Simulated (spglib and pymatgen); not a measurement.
Nb3AlC2 structure problem

A powder of Nb3AlC2 is hexagonal.

Simulated powder pattern, Cu Kα, λ = 1.54184 Å (kinematic, ideal powder, no thermal factors, no anomalous dispersion; the 18 strongest lines at most, above 1 %, up to 2θ = 90°):

| 2θ (°) | I/Imax (%) |
|---|---|
| 9.21 | 41 |
| 18.48 | 10 |
| 27.88 | 10 |
| 33.35 | 41 |
| 34.34 | 15 |
| 35.95 | 15 |
| 37.47 | 28 |
| 38.09 | 100 |
| 40.71 | 44 |
| 54.73 | 21 |
| 58.92 | 8.4 |
| 58.95 | 31 |
| 68.02 | 14 |
| 71.98 | 25 |
| 72.38 | 14 |
| 72.92 | 7.4 |
| 74.12 | 7.0 |
| 84.65 | 5.9 |

### Question
What lattice and cell parameters give these lines?

### Answer
Centring P, a = b = 3.133 Å, c = 19.202 Å, α = β = 90.00°, γ = 120.00°. Lines: 9.21° (0002), 18.48° (0004), 27.88° (0006), 33.35° (1 0 -1 1), 34.34° (1 0 -1 2), 35.95° (1 0 -1 3), 37.47° (0008), 38.09° (1 0 -1 4), 40.71° (1 0 -1 5), 54.73° (1 0 -1 9), 58.92° (1 0 -1 10), 58.95° (1 1 -2 0), 68.02° (1 0 -1 12), 71.98° (1 1 -2 8), 72.38° (2 0 -2 4), 72.92° (1 0 -1 13), 74.12° (2 0 -2 5), 84.65° (2 0 -2 9). The structure behind the pattern has space group P6₃/mmc (No. 194); the lines alone need not fix it.

Structure: Materials Project mp-996161, relaxed with DFT. Analysis: spglib and pymatgen, 0.01 Å.
